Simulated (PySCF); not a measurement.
Gas-phase reaction: Si2H6 + 2 SiH3F = 2 SiH2F + 2 SiH4

Method: PySCF energies plus ideal-gas RRHO corrections (1 bar). † marks an energy on the PBE0/def2-TZVP geometry and frequencies. CCSD(T) freezes the core. Open shells (unrestricted): SiH2F (multiplicity 2); the rest are closed-shell singlets. SiH2F: computed as isolated molecules; such fragments, hydroxides, amides, oligomers or adducts are transient or little studied in the gas. CCSD(T) isn't extrapolated to the basis-set limit; its ΔH°(298 K) is 322.0 kJ in def2-SVP and 334.6 kJ in def2-TZVPP. The harmonic model lacks anharmonicity and excited electronic states, which grow with temperature; levels with a mode under 35 cm⁻¹ are left out. Internal rotation in Si2H6 is treated as a harmonic vibration of one conformer, which makes the entropy rough.

ΔH° and ΔS° at 298 K: BLYP/def2-TZVP† 297 kJ, 158 J/K; CCSD(T)/def2-SVP† 322 kJ, 158 J/K; CCSD(T)/def2-TZVPP† 335 kJ, 158 J/K.

Problem. With the heat capacities included, give log10 K (1 bar) at 1000, 1200, 1400, 1600, 1800 K from BLYP/def2-TZVP†, CCSD(T)/def2-SVP†, CCSD(T)/def2-TZVPP†.

Solution. 
| T (K) | BLYP/def2-TZVP† | CCSD(T)/def2-SVP† | CCSD(T)/def2-TZVPP† |
|---|---|---|---|
| 1000 | -7.5 | -8.8 | -9.4 |
| 1200 | -4.9 | -6.0 | -6.6 |
| 1400 | -3.2 | -4.1 | -4.6 |
| 1600 | -1.9 | -2.7 | -3.1 |
| 1800 | -0.9 | -1.6 | -2.0 |
